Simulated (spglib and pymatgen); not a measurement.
Space group I4/mcm (No. 140); a = 7.720 Å, b = 7.720 Å, c = 11.609 Å, α = 90.00°, β = 90.00°, γ = 90.00°

```tsv
atom	site	symmetry	x	y	z
La	4a	422	0.0000	0.0000	0.2500
Co	16k	m..	0.0676	0.1971	0.0000
Co	16l	..m	0.1273	0.3727	0.1799
Co	4d	m.mm	0.0000	0.5000	0.0000
Si	16l	..m	0.3326	0.1674	0.1236
```

Q: What layers does a cut along (001) meet, and what is the surface unit cell?

A: Surface mesh 7.720 Å × 7.720 Å, angle 90.0°, area 59.60 Å². The stacking repeats (up to a lateral shift) every 5.805 Å. Layers (atoms within 0.1 Å grouped), per mesh:

```csv
layer,height (Å),atoms,gap to next (Å)
1,0.00,Co10,1.43
2,1.43,Si4,0.65
3,2.09,Co4,0.81
4,2.90,La2,0.81
5,3.72,Co4,0.65
6,4.37,Si4,1.43
```

Structure: Materials Project mp-568056, relaxed with DFT. Analysis: spglib and pymatgen, 0.01 Å.
